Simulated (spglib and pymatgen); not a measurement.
## Mn$_{3}$PdN in Pm-3m

Space group Pm-3m (No. 221); a = 3.943 Å, b = 3.943 Å, c = 3.943 Å, α = 90.00°, β = 90.00°, γ = 90.00°

| atom | site | symmetry | x | y | z |
|---|---|---|---|---|---|
| Mn | 3c | 4/mm.m | 0.0000 | 0.5000 | 0.5000 |
| Pd | 1a | m-3m | 0.0000 | 0.0000 | 0.0000 |
| N | 1b | m-3m | 0.5000 | 0.5000 | 0.5000 |

Q: Describe the stacking of atomic layers parallel to (110) and the surface mesh of an ideal cut.

A: Surface mesh 3.943 Å × 5.576 Å, angle 90.0°, area 21.99 Å². The stacking repeats (up to a lateral shift) every 2.788 Å. Layers (atoms within 0.1 Å grouped), per mesh:

```csv
layer,height (Å),atoms,gap to next (Å)
1,0.00,Mn2,1.39
2,1.39,Mn N Pd,1.39
```

Coordinates from mp-10198 of the Materials Project (computed, not measured). Analysis: spglib and pymatgen, 0.01 Å.
